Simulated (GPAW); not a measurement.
Band structure of the (001) slab of Ti (cut from a parent of space group no. 194; 4 atoms in the cell).

```yaml
crystal:
  lattice:
    - [2.93221, 0.00000, 0.00000]
    - [-1.46610, 2.53937, 0.00000]
    - [0.00000, 0.00000, 16.96130]
  atoms:
    - { symbol: Ti, position: [0.33333, 0.66667, 0.29479] }
    - { symbol: Ti, position: [0.66667, 0.33333, 0.43160] }
    - { symbol: Ti, position: [0.33333, 0.66667, 0.56841] }
    - { symbol: Ti, position: [0.66667, 0.33333, 0.70521] }
```

Computed with PBE, GPAW PAW datasets PBE (gpaw-data 1.0.1) (plane waves; GPAW 25.7.0).

Settings: mode = pw; ecut = 850 eV; xc = PBE; kpts = 9 9 1; mesh shift (steps) = 0 0 0; occupations.name = methfessel-paxton; occupations.width = 0.272 eV; occupations.order = 0; nbands = -10; convergence.forces = 0.001 eV/Å; symmetry.symmorphic = false; symmetry.tolerance = 0.0005; maxiter = 150; bandpath_npoints = 40.

The starting cell comes from a database of computed structures (which also holds hypothetical and non-ambient phases and stackings), without a prior relaxation at this level. The slab is cut from that crystal, and its faces are unrelaxed. Its lattice was rescaled in the plane by a random factor within 2.5 % of one. Spin polarisation is off.

Levels in eV from the Fermi level, bands 20 to 27:
```tsv
point	20	21	22	23	24	25	26	27
Γ	-2.80	-0.16	-0.01	0.34	0.58	0.72	0.72	0.77
M	-1.96	-1.40	-1.02	-0.79	0.08	0.48	0.77	1.09
K	-1.23	-1.23	-0.69	-0.68	-0.06	-0.05	0.10	0.12
```

Bands cross the Fermi level along this path, so the cell is metallic at this level.
